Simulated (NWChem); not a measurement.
|  | SMILES | formula | geometry optimised at |
|---|---|---|---|
| A | F[Si@H]1N[SiH2]O1 | Si2NH4OF | PBE-D3(BJ)/def2-SVP |
| B | O[Si](O)(O)Cl | SiH3O3Cl | PBE0/def2-SVP |
| C | C/N=C/B(O)F | C2H5BFNO | PBE0/def2-SVP |
| D | [NH2][Ti](=[O])[Cl] | TiNH2OCl | B3LYP/6-31G* (spherical d) |

Rank by dipole moment, lowest first, as NWChem gives it at B3LYP/def2-SVP. Flexible species stand in one conformer each, which need not be the lowest.

B (0.61 D), C (1.30 D), A (2.82 D), D (3.66 D)
